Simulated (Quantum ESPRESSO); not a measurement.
Quantum ESPRESSO 7.5 runs on several systems. Levels: (1) DFT, PBE, plane waves, SSSP 1.1.2 efficiency PBE; (2) DFT, PBE, plane waves, PseudoDojo 0.5 standard norm-conserving PBE (local tails restored to the Coulomb form). Common settings: task = scf, tprnfor = true, tstress = false, diagonalization = david (default), mixing_mode = plain (default), mixing_beta = 0.7 (default), mixing_ndim = 8 (default).

One run each, counts alone.

| no. | system | kind | level | k_points | ecutwfc | ecutrho | occupations | k-points computed | bands | electrons | layout | SCF iterations |
|---|---|---|---|---|---|---|---|---|---|---|---|---|
| 1 | bcc Fe with 1 Cu on Fe sites, atoms displaced (Fe7Cu), unrelaxed at the host's lattice constant, 8 atoms, spin-polarised from a ferromagnetic start (nspin = 2, starting_magnetization 0.3 on Fe) | metal, bulk, spin-polarised | (1) | 3×3×3 | 45 Ry | 360 Ry | smearing | 14 | 79 | 131 | 8 ranks | 35 |
| 2 | bcc Mo, atoms displaced (Mo10), 10 atoms | metal, long cell | (1) | 4×4×1 | 45 Ry | 360 Ry | smearing | 10 | 84 | 140 | 8 ranks | 31 |
| 3 | bcc Ta, atoms displaced (Ta6), 6 atoms | metal, bulk | (1) | 5×5×2 | 45 Ry | 360 Ry | smearing | 26 | 47 | 78 | 8 ranks | 15 |
| 4 | W(110) slab of 7 layers, 1x1, atoms displaced (W7), unrelaxed, 7 atoms | metal, slab or sheet | (1) | 5×6×1 | 45 Ry | 360 Ry | smearing | 28 | 59 | 98 | 8 ranks | 29 |
| 5 | unreconstructed Si(100) slab of 13 layers, 1x1, atoms displaced (Si13), unrelaxed, 13 atoms | group-14 elements, slab or sheet | (2) | 5×5×1 | 36 Ry | 144 Ry | smearing | 13 | 31 | 52 | 8 ranks | 20 |
| 6 | cubic BN with a vacancy, atoms displaced (N8B7), unrelaxed at the host's lattice constant, 15 atoms | compound, bulk | (1) | 4×4×4 | 45 Ry | 360 Ry | smearing | 36 | 37 | 61 | 8 ranks | 14 |
| 7 | MoS2 sheet, 1x1, atoms displaced, 3 atoms | compound, slab or sheet | (2) | 5×5×1 | 80 Ry | 320 Ry | fixed | 13 | 13 | 26 | 8 ranks | 18 |

Changes, each made alone in every run:
A. mixing_beta: 0.7 (default) → 0.1
B. mixing_mode: plain (default) → local-TF; mixing_beta: 0.7 (default) → 0.4

### Question
For which of these systems does each change cut the SCF iterations by over a quarter (and by three or more), and for which does it raise them so?

### Answer
- A helps for 2 and costs for 3, 6, 7; within the bar: 1, 4, 5.
- B helps for 1, 2, 3, 4 and costs for 7; within the bar: 5, 6.

| no. | before | A (ratio) | B (ratio) |
|---|---|---|---|
| 1 | 35 | 35 (1.0) | 18 (0.51) |
| 2 | 31 | 22 (0.71) | 12 (0.39) |
| 3 | 15 | 22 (1.5) | 10 (0.67) |
| 4 | 29 | 25 (0.86) | 16 (0.55) |
| 5 | 20 | 24 (1.2) | 16 (0.80) |
| 6 | 14 | 19 (1.4) | 13 (0.93) |
| 7 | 18 | 29 (1.6) | 32 (1.8) |

Pairs with a ratio agree in their result (bars such as 1.0 meV/atom in energy, 10 meV/Å in forces (largest component), 0.020 μB/atom in absolute magnetization).
